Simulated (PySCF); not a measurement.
Gas-phase reaction: 2 SiHCl2 → 2 SiCl2 + H2

Energies from PySCF, thermal terms from the rigid-rotor harmonic-oscillator model, ideal gas at 1 bar. † marks an energy on the PBE0/def2-TZVP geometry and frequencies; other levels use their own. CCSD(T) freezes the core. Open shells (unrestricted): SiHCl2 (multiplicity 2); the rest are closed-shell singlets. SiHCl2: computed as isolated molecules; such fragments, hydroxides, amides, oligomers or adducts are transient or little studied in the gas. CCSD(T) isn't extrapolated to the basis-set limit.

PBE0/def2-QZVP† gives ΔH°(298 K) = 0 kJ.

What do PBE/def2-SVP, CCSD(T)/def2-TZVPP†, BLYP/def2-TZVP† give?

PBE/def2-SVP: -27 kJ; CCSD(T)/def2-TZVPP†: -32 kJ; BLYP/def2-TZVP†: -61 kJ. For scale, ΔH°(298 K) is 0 kJ at this level, -55 kJ at ωB97M-V/def2-TZVP†, and runs from -61 to 64 kJ over the 20 levels computed.
